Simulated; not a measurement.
# 1T-MgBrI monolayer in a perpendicular field

Wanted: the out-of-plane response of the 1T-MgBrI monolayer. A positive field points along +c.

Main program and level: unnamed code; plane-wave DFT, PBE-D3(BJ), built-in PAW (set soft_1); PAW set soft_1.

## 1. Set-up

The cell holds 3 atoms: 1 I, 1 Mg and 1 Br. Cell: a = 4.040 Å, b = 4.040 Å, c = 36.010 Å, α = 90.0°, β = 90.0°, γ = 120.0°. Vacuum lies along c.

## 2. Relaxing the slab

The starting cell is a guess, so the in-plane lattice and the atoms are relaxed first, with the slab cut off from its images along the normal.

The input, input.yaml:

```yaml
crystal:
  lattice:
    - [4.04, 0.0, 0.0]
    - [-2.02, 3.4987426313, 0.0]
    - [0.0, 0.0, 36.0095589622]
  atoms:
    - { symbol: I, position: [0.6666666667, 0.3333333333, 0.4651542669] }
    - { symbol: Mg, position: [0.0, 0.0, 0.505581117] }
    - { symbol: Br, position: [0.3333333333, 0.6666666667, 0.5348457331] }
  periodic: [true, true, false]
kpoints:
  mp_grid: { grid: [12, 12, 1] }
hamiltonian:
  xc: pbe
  dispersion: d3bj
  pseudopotentials: { kind: paw, paw: { folder: soft_1 } }
scf:
  occupations: { method: fermi_dirac, width: 0.05 }
  convergence: { dr2_threshold: 1.0e-09 }
relax:
  f_tol: 0.004
  max_steps: 90
  cell: {}
output:
  write_potential: true
  write_density: true
  volumetric_format: npy
```

Command:

```sh
$ dft run input.yaml --threads 2 --pin off --max-ram 3072MiB --backend cpu --events-out ev --progress --plain --runs-dir out
```

Numbers of over 12 decimals in the logs are rounded to 6 here.

Log:

```text
Warning: relax.cell: scf.convergence.dr2_threshold = 1e-9 eV is looser than the 1.91706685205e-10 eV advised for a relaxation that steers and ends on the stress (1e-10 eV for each atom of the cell: 3, times the square of relax.cell.stress_2d_tol = 0.05 N/m over 12.5 Å (the atoms' height at the walk's start and 5 Å past either face), 3.997e-2 GPa, over a crystal's default 0.05). What an SCF threshold leaves in a stress goes as its square root, and in the free energy as the threshold itself, and one threshold admits the most on a small cell: [figures from the program's tests cut] Set scf.convergence.dr2_threshold to 1.91706685205e-10 eV or tighter. [rest of the remark cut]
Engine: dft, aarch64-unknown-linux-gnu
Pseudopotentials: kind: paw
Pseudopotential: I, paw, valence charge 17, recommended cutoff 420 eV (normal), soft_1/I.paw
Pseudopotential: Mg, paw, valence charge 10, recommended cutoff 420 eV (normal), soft_1/Mg.paw
Pseudopotential: Br, paw, valence charge 7, recommended cutoff 420 eV (normal), soft_1/Br.paw
Functional definition: PBE
  parameter kappa = 0.804
  parameter beta = 0.066725
  exchange = pbe_x(kappa = kappa, mu = beta*pi^2/3)
  correlation = pbe_c(beta = beta)
Crystal: 3 atoms, lattice volume = 508.992 Å³
Basis set: ecut = 420 eV, 9985 PW (Γ), exchange–correlation on 60×60×486 points (8 copies of the dense FFT grid, shifted against one another)
Bands: 21, of which v1, the nominal top of the filled ones, is band 17 counted from 1 (16 counted from 0)
Symmetry: 6 space group operations
Space group: P3m1 (ITA 156), of the structure as read, at distance tolerance 8.0e-5 Å
k-points: 19 of 144 (time reversal used)
Non-local potential: I, projectors of the file, l = 0: 2, l = 1: 2, l = 2: 2, l = 3: 1
Non-local potential: Mg, projectors of the file, l = 0: 3, l = 1: 2, l = 2: 1
Non-local potential: Br, projectors of the file, l = 0: 2, l = 1: 2, l = 2: 2
PAW form: soft (Blöchl's): semilocal exchange-correlation on the pseudo side does not see the compensation charge
PAW one-centre angular grid: I, 590 points (default); XC on 64 Gauss nodes
PAW one-centre angular grid: Mg, 110 points (default); XC on 64 Gauss nodes
PAW one-centre angular grid: Br, 110 points (default); XC on 64 Gauss nodes
Initial density: superposition of atomic densities (neutral atoms: chi_scale 0, normalization atom)
Initial wavefunctions: pseudopotential atomic-orbital guess
Functional: x = pbe(κ = 0.804, μ = 0.219515), c = pbe(β = 0.066725)
iter 1 solved again at ethr=2.03e-3 eV; its pass at ethr=3.10e-3 eV (dr2=6.89e-1 eV) is discarded
SCF iter   1: F=—  HF=-12223.958791 eV  |F-HF|=—  |Δ(HF+E_count)|=         —  Δρ=8.85e-3  dr2=6.76e-1  ethr=2.03e-3  ⟨swp⟩=1.6  Hψ=4362  notcnv=0
preconditioner: auto → Resta (q_TF=auto, 1.738 Å⁻¹)  ε∞=1.3  [insulator: Δε(μ)=4.549 eV  Ē_g=11.372 eV  σ=0.050 eV  W_gap=1.00  n_scr=18 (ndim 8)  ℏωp=6.6 eV  f_vac=0.812  D(μ)=0.00/eV (n_scr^D=0)  ε∞_Penn≈1.3  vacuum switching on, ρ_ref=9.4e-3 e/Å³]
SCF iter   2: F=—  HF=-12223.781107 eV  |F-HF|=—  |Δ(HF+E_count)|=   1.78e-1  Δρ=3.72e-3  dr2=7.57e-2  ethr=1.99e-3  ⟨swp⟩=4.5  Hψ=791  notcnv=0
SCF iter   3: F=—  HF=-12223.784023 eV  |F-HF|=—  |Δ(HF+E_count)|=   2.92e-3  Δρ=1.39e-3  dr2=2.42e-2  ethr=2.23e-4  ⟨swp⟩=5.4  Hψ=1060  notcnv=0
SCF iter   4: F=—  HF=-12223.782971 eV  |F-HF|=—  |Δ(HF+E_count)|=   1.05e-3  Δρ=6.64e-4  dr2=7.90e-3  ethr=7.11e-5  ⟨swp⟩=5.6  Hψ=982  notcnv=0
SCF iter   5: F=—  HF=-12223.782114 eV  |F-HF|=—  |Δ(HF+E_count)|=   8.57e-4  Δρ=2.26e-4  dr2=5.75e-4  ethr=2.32e-5  ⟨swp⟩=2.7  Hψ=608  notcnv=0
SCF iter   6: F=—  HF=-12223.782105 eV  |F-HF|=—  |Δ(HF+E_count)|=   9.09e-6  Δρ=6.20e-5  dr2=3.15e-5  ethr=1.69e-6  ⟨swp⟩=2.7  Hψ=663  notcnv=0
SCF iter   7: F=—  HF=-12223.782115 eV  |F-HF|=—  |Δ(HF+E_count)|=   1.04e-5  Δρ=1.65e-5  dr2=2.14e-6  ethr=9.26e-8  ⟨swp⟩=3.3  Hψ=814  notcnv=0
SCF iter   8: F=—  HF=-12223.782196 eV  |F-HF|=—  |Δ(HF+E_count)|=   8.05e-5  Δρ=5.36e-6  dr2=1.08e-7  ethr=6.29e-9  ⟨swp⟩=3.7  Hψ=824  notcnv=0
SCF iter   9: F=—  HF=-12223.782196 eV  |F-HF|=—  |Δ(HF+E_count)|=   4.97e-8  Δρ=1.75e-6  dr2=1.68e-8  ethr=3.17e-10  ⟨swp⟩=2.9  Hψ=820  notcnv=0
SCF iter  10: F=-12223.782196 eV  HF=-12223.782196 eV  |F-HF|=3.18e-10  |Δ(HF+E_count)|=   6.42e-9  Δρ=4.82e-7  dr2=9.89e-10  ethr=2.94e-12  ⟨swp⟩=10.7  Hψ=3405  notcnv=0
SCF 1 converged in 10 iterations: F = -12223.782196 eV  dr2 = 9.89e-10
  greatest PAW one-centre occupation: 1.000 electrons in one spin orbital (limit 2), on the Mg atom at site 1 (counted from 0), in its partial waves of l = 0
relax step   1: F+E_penalty+E_count = -12223.78219583 eV  Δ(F+E_penalty+E_count) = +0.000e0 eV  max|allowed force component| = 2.244e0 eV/Å  Δτ_max = 0.0000 Å  P = +4.081 N/m  Ω = 508.992 Å³  fix = [c, alpha, beta]  reactions: c +0.000 N/m  (10 SCF iters, accepted)
Crystal: 3 atoms, lattice volume = 512.242 Å³
Basis set: ecut = 420 eV, 9997 PW (Γ), exchange–correlation on 60×60×486 points (8 copies of the dense FFT grid, shifted against one another)
Initial density: handed on by an earlier stage of this run
Initial wavefunctions: those handed on with the density
iter 1 solved again at ethr=2.06e-4 eV; its pass at ethr=3.10e-3 eV (dr2=7.02e-2 eV) is discarded
SCF iter   1: F=—  HF=-12224.350863 eV  |F-HF|=—  |Δ(HF+E_count)|=         —  Δρ=2.54e-3  dr2=5.12e-2  ethr=2.06e-4  ⟨swp⟩=2.8  Hψ=3487  notcnv=0
preconditioner: auto → Resta (q_TF=auto, 1.736 Å⁻¹)  ε∞=1.4  [insulator: Δε(μ)=3.636 eV  Ē_g=10.746 eV  σ=0.050 eV  W_gap=1.00  n_scr=18 (ndim 8)  ℏωp=6.6 eV  f_vac=0.806  D(μ)=0.00/eV (n_scr^D=0)  ε∞_Penn≈1.4  vacuum switching on, ρ_ref=8.4e-3 e/Å³]
SCF iter   2: F=—  HF=-12224.340880 eV  |F-HF|=—  |Δ(HF+E_count)|=   9.98e-3  Δρ=1.16e-3  dr2=9.19e-3  ethr=1.51e-4  ⟨swp⟩=4.0  Hψ=738  notcnv=0
SCF iter   3: F=—  HF=-12224.340043 eV  |F-HF|=—  |Δ(HF+E_count)|=   8.37e-4  Δρ=6.29e-4  dr2=2.69e-3  ethr=2.70e-5  ⟨swp⟩=3.2  Hψ=742  notcnv=0
SCF iter   4: F=—  HF=-12224.339972 eV  |F-HF|=—  |Δ(HF+E_count)|=   7.15e-5  Δρ=2.37e-4  dr2=5.74e-4  ethr=7.90e-6  ⟨swp⟩=2.9  Hψ=643  notcnv=0
SCF iter   5: F=—  HF=-12224.339933 eV  |F-HF|=—  |Δ(HF+E_count)|=   3.84e-5  Δρ=6.10e-5  dr2=1.52e-5  ethr=1.69e-6  ⟨swp⟩=2.9  Hψ=626  notcnv=0
SCF iter   6: F=—  HF=-12224.339961 eV  |F-HF|=—  |Δ(HF+E_count)|=   2.74e-5  Δρ=1.45e-5  dr2=2.39e-6  ethr=4.46e-8  ⟨swp⟩=3.1  Hψ=710  notcnv=0
SCF iter   7: F=—  HF=-12224.340040 eV  |F-HF|=—  |Δ(HF+E_count)|=   7.96e-5  Δρ=4.18e-6  dr2=1.53e-7  ethr=7.03e-9  ⟨swp⟩=2.8  Hψ=594  notcnv=0
[...]
SCF iter   2: F=—  HF=-12224.435955 eV  |F-HF|=—  |Δ(HF+E_count)|=   1.25e-2  Δρ=1.04e-3  dr2=9.92e-3  ethr=1.66e-4  ⟨swp⟩=4.6  Hψ=806  notcnv=0
SCF iter   3: F=—  HF=-12224.434290 eV  |F-HF|=—  |Δ(HF+E_count)|=   1.67e-3  Δρ=5.13e-4  dr2=2.20e-3  ethr=2.92e-5  ⟨swp⟩=3.2  Hψ=833  notcnv=0
SCF iter   4: F=—  HF=-12224.434248 eV  |F-HF|=—  |Δ(HF+E_count)|=   4.13e-5  Δρ=2.90e-4  dr2=9.98e-4  ethr=6.46e-6  ⟨swp⟩=3.5  Hψ=791  notcnv=0
SCF iter   5: F=—  HF=-12224.434128 eV  |F-HF|=—  |Δ(HF+E_count)|=   1.21e-4  Δρ=8.03e-5  dr2=3.75e-5  ethr=2.94e-6  ⟨swp⟩=2.9  Hψ=637  notcnv=0
SCF iter   6: F=—  HF=-12224.434121 eV  |F-HF|=—  |Δ(HF+E_count)|=   6.22e-6  Δρ=1.57e-5  dr2=3.17e-6  ethr=1.10e-7  ⟨swp⟩=2.6  Hψ=613  notcnv=0
SCF iter   7: F=—  HF=-12224.434199 eV  |F-HF|=—  |Δ(HF+E_count)|=   7.79e-5  Δρ=2.25e-6  dr2=3.56e-8  ethr=9.33e-9  ⟨swp⟩=3.2  Hψ=707  notcnv=0
SCF iter   8: F=—  HF=-12224.434199 eV  |F-HF|=—  |Δ(HF+E_count)|=   1.60e-8  Δρ=7.42e-7  dr2=3.39e-9  ethr=1.05e-10  ⟨swp⟩=3.0  Hψ=807  notcnv=0
SCF iter   9: F=-12224.434199 eV  HF=-12224.434199 eV  |F-HF|=2.46e-10  |Δ(HF+E_count)|=   1.65e-9  Δρ=1.51e-7  dr2=1.34e-10  ethr=2.94e-12  ⟨swp⟩=11.8  Hψ=2851  notcnv=0
SCF 3 converged in 9 iterations: F = -12224.434199 eV  dr2 = 1.34e-10
relax step   3: F+E_penalty+E_count = -12224.43419918 eV  Δ(F+E_penalty+E_count) = -9.416e-2 eV  max|allowed force component| = 1.571e-1 eV/Å  Δτ_max = 0.1773 Å  P = -0.525 N/m  Ω = 504.922 Å³  energy of the carried Pulay correction = +4.555e-5 eV  fix = [c, alpha, beta]  reactions: c -0.000 N/m  (9 SCF iters, accepted)
[...]
relax step   4: F+E_penalty+E_count = -12224.43857562 eV  Δ(F+E_penalty+E_count) = -4.376e-3 eV  max|allowed force component| = 2.109e-2 eV/Å  Δτ_max = 0.0199 Å  P = -0.270 N/m  Ω = 502.557 Å³  energy of the carried Pulay correction = +7.218e-5 eV  fix = [c, alpha, beta]  reactions: c -0.000 N/m  (8 SCF iters, accepted)
[...]
relax step   5: F+E_penalty+E_count = -12224.43964196 eV  Δ(F+E_penalty+E_count) = -1.066e-3 eV  max|allowed force component| = 1.531e-2 eV/Å  Δτ_max = 0.0017 Å  P = -0.084 N/m  Ω = 499.203 Å³  energy of the carried Pulay correction = +1.102e-4 eV  fix = [c, alpha, beta]  reactions: c -0.000 N/m  (7 SCF iters, accepted)
[...]
relax step   6: F+E_penalty+E_count = -12224.43987937 eV  Δ(F+E_penalty+E_count) = -2.374e-4 eV  max|allowed force component| = 7.826e-4 eV/Å  Δτ_max = 0.0050 Å  P = -0.017 N/m  Ω = 497.313 Å³  energy of the carried Pulay correction = +1.317e-4 eV  fix = [c, alpha, beta]  reactions: c -0.000 N/m  (6 SCF iters, accepted)
Basis set: ecut = 420 eV, 9841 PW (Γ), exchange–correlation on 54×54×486 points (8 copies of the dense FFT grid, shifted against one another)
Initial wavefunctions: pseudopotential atomic-orbital guess (no wavefunctions were taken with the density)
iter 1 solved again at ethr=9.54e-6 eV; its pass at ethr=3.10e-3 eV (dr2=3.24e-3 eV) is discarded
SCF iter   1: F=—  HF=-12224.439702 eV  |F-HF|=—  |Δ(HF+E_count)|=         —  Δρ=7.25e-6  dr2=9.16e-8  ethr=9.54e-6  ⟨swp⟩=4.6  Hψ=4989  notcnv=0
eigensolver tolerance schedule: the retry pair's looser diagonalisation over-reported the residual by 35407.81 of it (diagonalisation noise at an unbounded share of the residual, at the tolerance the schedule requests for it); recorded, not acted on — ethr = c·dr2/N_el stays at c = 1.0e-1
preconditioner: auto → Resta (q_TF=auto, 1.745 Å⁻¹)  ε∞=1.4  [insulator: Δε(μ)=3.565 eV  Ē_g=10.595 eV  σ=0.050 eV  W_gap=1.00  n_scr=18 (ndim 8)  ℏωp=6.7 eV  f_vac=0.799  D(μ)=0.00/eV (n_scr^D=0)  ε∞_Penn≈1.4  vacuum switching on, ρ_ref=8.1e-3 e/Å³]
SCF iter   2: F=—  HF=-12224.439756 eV  |F-HF|=—  |Δ(HF+E_count)|=   5.35e-5  Δρ=3.27e-6  dr2=4.19e-8  ethr=2.69e-10  ⟨swp⟩=5.6  Hψ=1369  notcnv=0
SCF iter   3: F=—  HF=-12224.439756 eV  |F-HF|=—  |Δ(HF+E_count)|=   7.36e-9  Δρ=1.90e-6  dr2=3.37e-9  ethr=1.23e-10  ⟨swp⟩=3.2  Hψ=717  notcnv=0
SCF iter   4: F=—  HF=-12224.439756 eV  |F-HF|=—  |Δ(HF+E_count)|=   1.31e-8  Δρ=5.31e-7  dr2=1.63e-9  ethr=2.94e-12  ⟨swp⟩=18.9  Hψ=3484  notcnv=0
SCF iter   5: F=-12224.439756 eV  HF=-12224.439756 eV  |F-HF|=6.37e-11  |Δ(HF+E_count)|=  8.55e-10  Δρ=2.63e-7  dr2=3.72e-10  ethr=2.94e-12  ⟨swp⟩=9.9  Hψ=2275  notcnv=0
SCF 7 converged in 5 iterations: F = -12224.439756 eV  dr2 = 3.72e-10
relax step   7: F+E_penalty+E_count = -12224.43975589 eV  Δ(F+E_penalty+E_count) = +1.235e-4 eV  max|allowed force component| = 7.768e-4 eV/Å  Δτ_max = 0.0000 Å  P = -0.017 N/m  Ω = 497.313 Å³  fix = [c, alpha, beta]  reactions: c -0.000 N/m  stress off target by 1.74e-2 N/m on what of the cell is left free  SCF on the basis re-selected at this cell (its energy is not comparable with the rows above)  (5 SCF iters)
basis re-selected at this cell: Δ(F+E_penalty+E_count) = +1.235e-4 eV, ΔP = -0.000 N/m vs the last step (what re-selecting the basis moved, of the pressure what is left beyond the Pulay correction that the steps carried, after the strain that the cell walked since its last selection, with what the two solves' SCF thresholds leave and, on support functions, any second-order correction that the steps lacked; it is no measure of the basis error at this ecutwfc). The dense FFT grid was sized anew with the basis: this SCF ran on 27×27×243 points, the steps before it on 30×30×243, so part of this shift can come from that change (see relax.cell in the input reference). [rest of the remark cut]
SCF converged after 5 iterations
Free energy (F): -12224.439756 eV
Harris-Foulkes:  -12224.439756 eV  (|F-HF|=6.37e-11)
Internal energy: -12224.439756 eV  (E = F + TS)
E sigma→0 (E₀):  -12224.439756 eV
Fermi energy:    -4.336594 eV
--- Per-component energies (eV) ---
  E_band       = -1126.755760
  E_kinetic    = 362.044546
  E_local      = -60323.617526  (includes V_loc(G=0)·N_el)
  E_nonlocal   = 362.544411
  E_hartree    = 29553.699963
  E_xc         = -331.872158
  E_vxc        = -254.818833  (∫ρ·V_xc dr)
  E_paw        = -7399.949276  (= ΣΔE_a)
  E_vpaw       = -380.305907  (= ΣTr[D̂ρ^β])
  E_aug_tail   = -0.002641  (compensation charges beyond the density's cutoff)
  E_ewald      = 25553.356175
  E_disp       = -0.643250  (pairwise vdW)
  E_smearing   = -0.000000  (= −TS)
  E_closure    = -0.000000  (closes the sum)
  Σ components = -12224.439756   (vs F -12224.439756, Δ=0.00e0)
--- Forces (eV/Å), atoms counted from 1 ---
  atom   1  I      0.00000000    -0.00000000    -0.00009469
  atom   2  Mg     0.00000000    -0.00000000     0.00077573
  atom   3  Br     0.00000000     0.00000000    -0.00068417
  max |Σ_I F_I| component: 3.12e-6 eV/Å
--- 2D stress c σ (N/m, compression-positive) ---
       -0.017385      -0.000000      -0.000000
       -0.000000      -0.017385       0.000000
       -0.000000       0.000000      -0.000000
  P = ½ c Tr σ = -0.0174 N/m
--- Band table (eV; the first three rows and the last of 19) ---
  k-point 0: bands = [... 13 lower, -7.7421, -7.4496, -6.1518, -6.1518, -2.5864, -1.1194 (-1.1194°), -0.3811, -0.2022]
  k-point 1: bands = [... 13 lower, -7.7846, -7.3991, -6.4724, -6.2106, -2.3434, -0.8288 (-0.8288°), -0.3061, -0.1648]
  k-point 2: bands = [... 13 lower, -7.8963, -7.3745, -7.1419, -6.3629, -1.8270, -0.6030 (-0.6030°), -0.2096, 0.0720]
  k-point 18: bands = [... 13 lower, -9.1285, -8.6145, -7.6894, -7.2879, -1.5435, 0.1046, 0.6411, 1.7102]
  ° read free of the cell's end (the report's vacuum.weakly_bound_levels)
--- Relaxed structure (6 steps of the walk, 6 accepted, 1 SCFs on fresh bases) ---
  F+E_penalty+E_count = -12224.43975589 eV   max|allowed force component| = 7.768e-4 eV/Å   (the final SCF, on the basis selected at the relaxed cell)
  cell:  # Å, volume = 497.3133 Å³
    - [3.993382, 0, 0]
    - [-1.996691, 3.458370, 0]
    - [0, 0, 36.0095589622]
  atoms:
    - { symbol: I, position: [0.666667, 0.333333, 0.456272] }
    - { symbol: Mg, position: [-1.4261266871400302e-18, -4.0746476775429075e-19, 0.504511] }
    - { symbol: Br, position: [0.333333, 0.666667, 0.544798] }
```

The job ended after 76 s (2 threads of Arm Neoverse V1, shared host; peak memory 0.68 GiB; 2.5 min of CPU time).

The steps of the relaxation:

```
step  energy less that of the first step (eV)  largest force component (eV/Å)  volume (Å³)
   1                                   0.0000                          2.2437       508.99
   2                                  -0.5578                          0.8681       512.24
   3                                  -0.6520                          0.1571       504.92
   4                                  -0.6564                          0.0211       502.56
   5                                  -0.6574                          0.0153       499.20
   6                                  -0.6577                          0.0008       497.31
  7*                                  -0.6576                          0.0008       497.31
```

Relaxation steps marked * repeat the geometry before them on a plane-wave basis chosen anew for their cell, so energy and pressure can jump there.

Forces are held to the 6 operations that the run works with; a distortion that breaks them can't arise in this run.

```
cell as run  before  after  change
      a (Å)   4.040  3.993  -1.2 %
      b (Å)   4.040  3.993  -1.2 %
```

The atoms that moved most (Å, along periodic axes as changes of fractional coordinates times the final cell, across vacuum about the mean position):

```
atom     dx     dy      dz  length
 Br3  0.000  0.000   0.358   0.358
  I1  0.000  0.000  -0.320   0.320
 Mg2  0.000  0.000  -0.039   0.039
```

The relaxed structure:

```
I Mg Br
1.0
     3.99338    0.00000    0.00000
    -1.99669    3.45837    0.00000
     0.00000    0.00000   36.00956
I Mg Br
1 1 1
Direct
  0.66667 0.33333 0.45627
  0.00000 0.00000 0.50451
  0.33333 0.66667 0.54480
```

Numbers from this step:

```yaml
gap_on_the_k_mesh: 3.565 eV
```

The lattice constant a goes from 4.040 to 3.993 Å.

(Continued in part 2 of 3.)

[Logs are printed without paths, hosts, clocks, repeated set-up lines and the standing remarks that a program may print on its own settings, such as how far it seeks lower states.]

[Hosts, paths, dates, database ids (printed as entryN), source tags and the programs' standing remarks are cut or masked in the printed files.]

[Maps of the electrostatic potential energy from the program leave out the sawtooth potential of an applied field or a dipole correction, so their vacuum need not be flat; planar profiles and work functions include it.]
